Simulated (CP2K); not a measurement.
**Short convergence ladders for Li (Im-3m, 1 atom in the cell)**

```yaml
crystal:
  lattice:
    - [3.03150, 0.00000, 0.00000]
    - [-1.01050, 2.85812, 0.00000]
    - [-1.01050, -1.42906, 2.47521]
  atoms:
    - { symbol: Li, position: [0.00000, 0.00000, 0.00000] }
```

Base method: PBEsol, GPW, DZVP-MOLOPT-SR-GTH basis, GTH-PBE potentials (GTH_POTENTIALS) run with CP2K 2026.2.

Base settings: CUTOFF = 400 Ry; REL_CUTOFF = 50 Ry; SMEAR/METHOD = GAUSSIAN; SIGMA = 0.1 eV; KPOINTS/SCHEME = MACDONALD 6 6 6 0.08333333333 0.08333333333 0.08333333333; XC_FUNCTIONAL = PBE:PBESOL; Li/BASIS_SET = DZVP-MOLOPT-SR-GTH-q3; Li/POTENTIAL = GTH-PBE-q3; METHOD = GPW; EPS_DEFAULT = 1e-11.

**The k-point mesh at a smearing width of 0.05 eV**

In this ladder: SIGMA = 0.05 eV.

The second cell is the first with its lattice scaled by 0.98.

| KPOINTS/SCHEME | free energy less the last step's (meV/atom) | energy of the compressed cell less the first (meV/atom) | pressure (GPa) |
|---|---|---|---|
| MONKHORST-PACK 5 5 5 | 1.63 | 0.92 | -0.30 |
| MACDONALD 6 6 6 0.08333333333 0.08333333333 0.08333333333 | 37.76 | 2.15 | -0.15 |
| MONKHORST-PACK 7 7 7 | -2.62 | 1.21 | -0.26 |
| MACDONALD 8 8 8 0.0625 0.0625 0.0625 | 10.27 | 1.59 | -0.22 |
| MACDONALD 10 10 10 0.05 0.05 0.05 | 5.83 | 1.38 | -0.24 |
| MACDONALD 12 12 12 0.04166666667 0.04166666667 0.04166666667 | 2.91 | 1.36 | -0.24 |
| MACDONALD 14 14 14 0.03571428571 0.03571428571 0.03571428571 | 0.00 | 1.24 | -0.26 |

Coarsest KPOINTS/SCHEME that holds the pressure within 0.1 GPa of the last step, with all finer ones: MONKHORST-PACK 7 7 7; the step before is off by 0.11 GPa.

Coarsest KPOINTS/SCHEME that holds the free energy within 5 meV/atom: not settled: the last two steps still differ by 2.9 meV/atom, over half the tolerance, so the ladder does not show it.

Coarsest KPOINTS/SCHEME that holds the energy of the compressed cell less the first within 0.5 meV/atom of the last step, with all finer ones: MONKHORST-PACK 7 7 7; the step before is off by 0.90 meV/atom.

**The width of Gaussian smearing**

In this ladder: KPOINTS/SCHEME = MACDONALD 10 10 10 0.05 0.05 0.05.

Narrow widths need finer meshes than wide ones, so the last steps can hold mesh noise.

| SIGMA | free energy less the last step's (meV/atom) | energy extrapolated to zero width less the last step's (meV/atom) |
|---|---|---|
| 1 eV | -119.25 | -12.51 |
| 0.5 eV | -33.91 | -4.88 |
| 0.3 eV | -12.93 | -1.92 |
| 0.2 eV | -5.31 | -0.64 |
| 0.1 eV | 0.00 | 0.00 |

Widest SIGMA that holds the energy extrapolated to zero width within 1 meV/atom: not settled: the last two steps still differ by 0.64 meV/atom, over half the tolerance, so the ladder does not show it.

Widest SIGMA that holds the free energy within 2 meV/atom: not settled: the last two steps still differ by 5.3 meV/atom, over half the tolerance, so the ladder does not show it.

The extrapolation to zero width removes most of the smearing's effect on the energy.

On the base run: the starting cell has typed, rounded lattice constants, without a prior relaxation at this level. Its lattice was rescaled by up to half a per cent. Values carry the incompleteness of an atom-centred basis. Without a gap this mesh is coarse (it stands for a supercell whose shortest vector is 18 Å).
